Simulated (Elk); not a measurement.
Input and output of a self-consistent single point for LiBr (I4mm, 2 atoms in the cell) (Elk).

Method of the run: PBEsol, all-electron FP-LAPW, Elk's shipped species files, APW+lo basis with extra local orbitals (Elk).

```
CELL_PARAMETERS angstrom
      0.00000     2.74175     2.74175
      2.74175     0.00000     2.74175
      2.74175     2.74175     0.00000
ATOMIC_POSITIONS crystal
  Li 0.00912 0.00912 0.99088
  Br 0.50000 0.50000 0.50000
```

Reference input (self-consistent single point, DFT, PBEsol, all-electron FP-LAPW, Elk's shipped species files, APW+lo basis with extra local orbitals): xctype = 22; rgkmax = 8; stype = 3; swidth = 0.000734986 Ha; ngridk = 3 3 3; gmaxvr = 16 1/bohr; nxlo = 2; lorbcnd = true; lmaxi = 3. This run's input differs from it in these lines:

```diff
@@ -10,3 +10,3 @@
 gmaxvr
-  16.0
+  8.5
```

Output, abridged:

```
│ Self-consistent loop started │
│ Loop number : 1 │
 total energy                :     -2616.09729434
│ Loop number : 2 │
 total energy                :     -2616.06433611
RMS change in Kohn-Sham potential (target) :    20.22750613     (  0.1000000000E-05)
Absolute change in total energy (target)   :   0.3295823060E-01 (  0.1000000000E-03)
│ Loop number : 3 │
 total energy                :     -2614.36739133
RMS change in Kohn-Sham potential (target) :    10.20556384     (  0.1000000000E-05)
Absolute change in total energy (target)   :    1.705184341     (  0.1000000000E-03)
│ Loop number : 4 │
   [... lines left out ...]
Absolute change in total energy (target)   :    23.63942374     (  0.1000000000E-03)
│ Loop number : 198 │
 total energy                :     -2670.37967216
RMS change in Kohn-Sham potential (target) :   0.1471203566     (  0.1000000000E-05)
Absolute change in total energy (target)   :    5.612806418     (  0.1000000000E-03)
│ Loop number : 199 │
 total energy                :     -2644.62424476
RMS change in Kohn-Sham potential (target) :   0.4095019047     (  0.1000000000E-05)
Absolute change in total energy (target)   :    24.35222580     (  0.1000000000E-03)
│ Loop number : 200 │
Reached self-consistent loops maximum

Energies :
 Fermi                       :      8.24395604560
 total energy                :     -2671.53164046

Density of states at Fermi energy :    961.2626734
 (states/Hartree/unit cell)

Estimated indirect band gap :   0.3538047828E-03
 from k-point      7 to k-point      5
Estimated direct band gap   :   0.3888556624E-03
 at k-point      5

Charges :
 core                        :    18.00000000
 valence                     :    20.00000000
 interstitial                :    3.169761596
 muffin-tins (core leakage)
  species :    1 (Li)
   atom    1                 :    2.041421801     (   0.000000000    )
  species :    2 (Br)
   atom    1                 :    32.78881660     (  0.2130437679E-03)
 total in muffin-tins        :    34.83023840
 total calculated charge     :    38.00535693
 total charge                :    38.00000000
 error                       :   0.5356927280E-02

│ Self-consistent loop stopped │
```

The run ended unconverged after 200 iterations. 

The starting cell has typed, rounded lattice constants, without a prior relaxation at this level. Its lattice was rescaled by up to half a per cent. One atom was moved a little off its site on purpose. Values depend on the basis (sphere radii, cutoffs, local orbitals), which need not be converged.

Cost on one core of a shared machine: roughly 90 s.
